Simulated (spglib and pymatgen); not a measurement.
# AsS structure problem

```cif
data_As16S16
_chemical_formula_sum 'As16 S16'
_space_group_name_H-M_alt 'P21/c'
_space_group_IT_number 14
_space_group_name_Hall '-P 2ybc'
_cell_length_a 6.77985
_cell_length_b 14.07691
_cell_length_c 9.97354
_cell_angle_alpha 90.000
_cell_angle_beta 113.660
_cell_angle_gamma 90.000
loop_
_space_group_symop_operation_xyz
  'x, y, z'
  '-x, -y, -z'
  '-x, y+1/2, -z+1/2'
  'x, -y+1/2, z+1/2'
loop_
_atom_site_label
_atom_site_type_symbol
_atom_site_symmetry_multiplicity
_atom_site_Wyckoff_symbol
_atom_site_fract_x
_atom_site_fract_y
_atom_site_fract_z
_atom_site_occupancy
As1 As 4 e 0.35412 0.01599 0.12338 1
As2 As 4 e 0.44475 0.36122 0.07923 1
As3 As 4 e 0.13784 0.87367 0.31642 1
As4 As 4 e 0.32242 0.83857 0.04270 1
S1 S 4 e 0.62970 0.00087 0.34261 1
S2 S 4 e 0.10022 0.01824 0.21350 1
S3 S 4 e 0.41395 0.27652 0.26020 1
S4 S 4 e 0.05593 0.79367 0.10670 1
```

Question: List the strongest reflections for Mo Kα radiation (λ = 0.71073 Å).

Answer: Simulated powder pattern, Mo Kα, λ = 0.71073 Å (kinematic, ideal powder, no thermal factors, no anomalous dispersion; the 30 strongest lines at most, above 1 %, up to 2θ = 45°):

| 2θ (°) | I/Imax (%) | hkl |
|---|---|---|
| 6.56 | 35 | (100) |
| 6.92 | 46 | (-1 1 1) |
| 7.17 | 27 | (110) |
| 7.31 | 100 | (021) |
| 9.74 | 18 | (111) |
| 12.42 | 20 | (041) |
| 12.47 | 25 | (032) |
| 12.58 | 38 | (-2 0 2) |
| 13.04 | 30 | (102) |
| 13.19 | 16 | (-1 4 1) |
| 13.39 | 23 | (-2 2 1) |
| 13.46 | 12 | (210) |
| 13.63 | 45 | (-1 2 3) |
| 14.51 | 42 | (-1 4 2) |
| 14.61 | 12 | (023) |
| 14.82 | 12 | (-2 1 3) |
| 15.18 | 18 | (051) |
| 15.77 | 17 | (211)+(230) |
| 15.93 | 16 | (150) |
| 15.99 | 14 | (033) |
| 17.42 | 18 | (060) |
| 17.79 | 12 | (231) |
| 18.12 | 13 | (-3 0 2)+(123) |
| 18.65 | 14 | (-3 1 1) |
| 21.40 | 16 | (-1 6 3) |
| 21.83 | 15 | (162) |
| 22.24 | 13 | (124) |
| 23.29 | 17 | (-3 5 2) |
| 23.78 | 18 | (-3 4 4) |
| 27.46 | 11 | (-2 4 6) |

Structure: Materials Project mp-542810, relaxed with DFT. Worked out with spglib and pymatgen to 0.01 Å.
